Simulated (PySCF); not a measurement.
Gas-phase reaction: 2 SiHCl3 + Si2H6 ⇌ 3 SiH2Cl2 + SiH2

Energies from PySCF, thermal terms from the rigid-rotor harmonic-oscillator model, ideal gas at 1 bar. † marks an energy on the PBE0/def2-TZVP geometry and frequencies; other levels use their own. All species are closed-shell singlets.

PBE0/def2-TZVP gives ΔH°(298 K) = 248 kJ.

Question: What do PBE/def2-SVP, M06-2X/def2-TZVP†, HF/def2-TZVP† give?

Answer: PBE/def2-SVP: 254 kJ; M06-2X/def2-TZVP†: 224 kJ; HF/def2-TZVP†: 194 kJ. For scale, ΔH°(298 K) is 248 kJ at this level, 228 kJ at ωB97M-V/def2-TZVP†, and runs from 186 to 283 kJ over the 19 levels computed († marks an energy on the PBE0/def2-TZVP geometry).
